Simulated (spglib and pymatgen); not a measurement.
## Ti$_{6}$Ga$_{16}$Rh$_{7}$ in Fm-3m

```cif
data_Ga64Rh28Ti24
_chemical_formula_sum 'Ti24 Ga64 Rh28'
_space_group_name_H-M_alt 'Fm-3m'
_space_group_IT_number 225
_space_group_name_Hall '-F 4 2 3'
_cell_length_a 12.21446
_cell_length_b 12.21446
_cell_length_c 12.21446
_cell_angle_alpha 90.000
_cell_angle_beta 90.000
_cell_angle_gamma 90.000
loop_
_atom_site_label
_atom_site_type_symbol
_atom_site_symmetry_multiplicity
_atom_site_Wyckoff_symbol
_atom_site_fract_x
_atom_site_fract_y
_atom_site_fract_z
_atom_site_occupancy
Ti1 Ti 24 e 0.00000 0.00000 0.31115 1
Ga1 Ga 32 f 0.12249 0.12249 0.12249 1
Ga2 Ga 32 f 0.34927 0.34927 0.34927 1
Rh1 Rh 4 a 0.00000 0.00000 0.00000 1
Rh2 Rh 24 d 0.00000 0.25000 0.25000 1
```

Do the factor-group analysis of the Γ-point phonons.

Point group m-3m, 29 atoms in the primitive cell, 87 modes. Γ = 3A1g + 3Eg + 3T1g + 5T2g + 3A2u + 3Eu + 10T1u + 5T2u. Acoustic: T1u. IR active: 9T1u. Raman active: 3A1g + 3Eg + 5T2g. Silent: 3T1g + 3A2u + 3Eu + 5T2u. (Labels as in phonopy's character tables, standard setting.)

The structure is the DFT-relaxed one (GGA, GGA+U or r2SCAN) of Materials Project entry mp-1193834. Analysis: spglib and pymatgen, 0.01 Å.
